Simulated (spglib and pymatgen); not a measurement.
**Y₂MgSe₄ in Fd-3m**

Space group Fd-3m, origin choice 1 (No. 227); a = 11.6355 Å, b = 11.6355 Å, c = 11.6355 Å, α = 90.00°, β = 90.00°, γ = 90.00°

| atom | site | symmetry | x | y | z |
|---|---|---|---|---|---|
| Y | 16d | .-3m | 0.6250 | 0.6250 | 0.6250 |
| Mg | 8a | -43m | 0.0000 | 0.0000 | 0.0000 |
| Se | 32e | .3m | 0.3795 | 0.3795 | 0.3795 |

Problem. How many optical modes are there at Γ, of which symmetry, and which show in IR and Raman spectra?

Solution. Point group m-3m, 14 atoms in the primitive cell, 42 modes. Γ = A1g + Eg + T1g + 3T2g + 2A2u + 2Eu + 5T1u + 2T2u. Acoustic: T1u. IR active: 4T1u. Raman active: A1g + Eg + 3T2g. Silent: T1g + 2A2u + 2Eu + 2T2u. (Labels as in phonopy's character tables, standard setting.)

Structure: Materials Project mp-15803, relaxed with DFT. By spglib and pymatgen, symprec 0.01 Å.
